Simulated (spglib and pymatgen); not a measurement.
Space group Amm2 (No. 38); a = 3.847 Å, b = 10.511 Å, c = 7.556 Å, α = 90.00°, β = 90.00°, γ = 90.00°

| atom | site | symmetry | x | y | z |
|---|---|---|---|---|---|
| Mn | 2a | mm2 | 0.0000 | 0.0000 | 0.2220 |
| Cu | 4e | m.. | 0.5000 | 0.3288 | 0.1670 |
| Cl | 4d | m.. | 0.0000 | 0.2376 | 0.2560 |
| Cl | 2b | mm2 | 0.5000 | 0.5000 | 0.9845 |
| Cl | 2b | mm2 | 0.5000 | 0.5000 | 0.5175 |

**Question.** Generate every atomic position in the conventional cell.

**Answer.** 14 atoms, in fractional coordinates:

```
atom       x       y       z
----  ------  ------  ------
Mn    0.0000  0.0000  0.2220
Mn    0.0000  0.5000  0.7220
Cu    0.5000  0.1712  0.6670
Cu    0.5000  0.3288  0.1670
Cu    0.5000  0.6712  0.1670
Cu    0.5000  0.8288  0.6670
Cl    0.0000  0.2376  0.2560
Cl    0.0000  0.2624  0.7560
Cl    0.0000  0.7376  0.7560
Cl    0.0000  0.7624  0.2560
Cl    0.5000  0.0000  0.4845
Cl    0.5000  0.5000  0.9845
Cl    0.5000  0.0000  0.0175
Cl    0.5000  0.5000  0.5175
```

The structure is the DFT-relaxed one (GGA, GGA+U or r2SCAN) of Materials Project entry mp-34328. Worked out with spglib and pymatgen to 0.01 Å.
